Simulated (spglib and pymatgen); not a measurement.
An unreduced description of a crystal follows.

```cif
data_Er2Ge6Ni2
_chemical_formula_sum 'Er2 Ge6 Ni2'
_space_group_name_H-M_alt 'P 1'
_space_group_IT_number 1
_cell_length_a 10.97494
_cell_length_b 11.70563
_cell_length_c 4.09298
_cell_angle_alpha 100.069
_cell_angle_beta 79.253
_cell_angle_gamma 159.649
loop_
_space_group_symop_operation_xyz
  'x, y, z'
loop_
_atom_site_label
_atom_site_type_symbol
_atom_site_fract_x
_atom_site_fract_y
_atom_site_fract_z
_atom_site_occupancy
Er1 Er 0.88623 0.84652 0.38833 1
Er2 Er 0.21015 0.84652 0.72637 1
Ge1 Ge 0.43345 0.84652 0.11472 1
Ge2 Ge 0.16333 0.34652 0.49978 1
Ge3 Ge 0.93305 0.34652 0.61492 1
Ge4 Ge 0.66293 0.84652 0.99998 1
Ge5 Ge 0.48195 0.34652 0.84047 1
Ge6 Ge 0.61443 0.34652 0.27423 1
Ni1 Ni 0.82585 0.34652 0.16852 1
Ni2 Ni 0.27053 0.34652 0.94618 1
```

Q: Find the space group, the conventional cell and the occupied Wyckoff positions.

A: Orthorhombic, point group mmm, Pearson symbol oS20; the primitive cell holds 10 atoms. Sites, in one of the equivalent choices of origin:

Space group Cmmm (No. 65); a = 4.0930 Å, b = 21.5649 Å, c = 4.0709 Å, α = β = γ = 90.00°

```tsv
atom	site	symmetry	x	y	z
Er	4j	m2m	0.5000	0.3310	0.5000
Ni	4i	m2m	0.0000	0.3888	0.0000
Ge	4i	m2m	0.0000	0.2831	0.0000
Ge	4j	m2m	0.5000	0.0574	0.5000
Ge	4i	m2m	0.0000	0.0576	0.0000
```

Coordinates from mp-1078854 of the Materials Project (computed, not measured). By spglib and pymatgen, symprec 0.01 Å.
